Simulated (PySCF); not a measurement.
Gas-phase reaction: 3 SiOCl2 + 4 F → 2 SiCl3F + SiF2 + O3

Energies from PySCF (xtb for GFN2), thermal terms from the rigid-rotor harmonic-oscillator model, ideal gas at 1 bar. † marks an energy on the PBE0/def2-TZVP geometry and frequencies; other levels use their own. CCSD(T) freezes the core. 6-31G* has spherical d functions here. Open shells (unrestricted): F (multiplicity 2); the rest are closed-shell singlets. GFN2 has no spin-polarisation term. Spin-orbit splitting is ignored; it lowers the true energy and changes the entropy of F. SiOCl2: computed as isolated molecules; such fragments, hydroxides, amides, oligomers or adducts are transient or little studied in the gas. CCSD(T) isn't extrapolated to the basis-set limit. Strong static correlation: O3. Warning, large T1 diagnostic: O3 (CCSD(T)/def2-TZVPP†).

| level | ΔH°(298 K), kJ |
|---|---|
| CCSD(T)/def2-TZVPP† | -1163 |
| GFN2-xTB | … |
| HF/6-31G* | … |
| M06-2X/def2-TZVP† | … |
| PBE/def2-SVP | -1342 |
| PBE0/def2-QZVP† | -1173 |
| PBE0/def2-SVP† | -1199 |
| PBE0/def2-TZVP | … |

### Question
What belongs in the gaps?

### Answer

- GFN2-xTB, ΔH°(298 K), kJ: -557
- HF/6-31G*, ΔH°(298 K), kJ: -619
- M06-2X/def2-TZVP†, ΔH°(298 K), kJ: -1177
- PBE0/def2-TZVP, ΔH°(298 K), kJ: -1172
